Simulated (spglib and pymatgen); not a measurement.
```cif
data_Na8O48Te16W4
_chemical_formula_sum 'Na8 Te16 W4 O48'
_space_group_name_H-M_alt 'C2/c'
_space_group_IT_number 15
_space_group_name_Hall '-C 2yc'
_cell_length_a 17.54071
_cell_length_b 5.87979
_cell_length_c 11.46642
_cell_angle_alpha 90.000
_cell_angle_beta 104.876
_cell_angle_gamma 90.000
loop_
_atom_site_label
_atom_site_type_symbol
_atom_site_symmetry_multiplicity
_atom_site_Wyckoff_symbol
_atom_site_fract_x
_atom_site_fract_y
_atom_site_fract_z
_atom_site_occupancy
Na1 Na 8 f 0.28840 0.27160 0.23400 1
Te1 Te 8 f 0.09410 0.21540 0.09870 1
Te2 Te 8 f 0.15700 0.32930 0.43630 1
W1 W 4 e 0.00000 0.66000 0.25000 1
O1 O 8 f 0.38890 0.10580 0.16190 1
O2 O 8 f 0.24080 0.07430 0.57080 1
O3 O 8 f 0.16280 0.48300 0.08960 1
O4 O 8 f 0.15900 0.15240 0.25480 1
O5 O 8 f 0.01160 0.38080 0.13600 1
O6 O 8 f 0.02380 0.14330 0.64250 1
```

Problem. With the formal charges Na +1, Te +4, W +6, O -2, give the electrostatic site potentials and the Ewald energy per formula unit.

Solution. Ewald energy -791.58 eV per Na2Te4WO12 (-76375 kJ/mol). Potentials: Na (8f) -18.22 V, Te (8f at 0.094, 0.215, 0.099) -38.48 V, Te (8f at 0.157, 0.329, 0.436) -40.53 V, W (4e) -57.00 V, O (8f at 0.389, 0.106, 0.162) 26.24 V, O (8f at 0.241, 0.074, 0.571) 18.84 V, O (8f at 0.163, 0.483, 0.090) 21.07 V, O (8f at 0.159, 0.152, 0.255) 20.30 V, O (8f at 0.012, 0.381, 0.136) 28.14 V, O (8f at 0.024, 0.143, 0.643) 28.58 V (zero of potential: the cell average). This is the point-charge term alone, without repulsion, polarisation or covalency.

Structure: Materials Project mp-541917, relaxed with DFT. By spglib and pymatgen, symprec 0.01 Å.
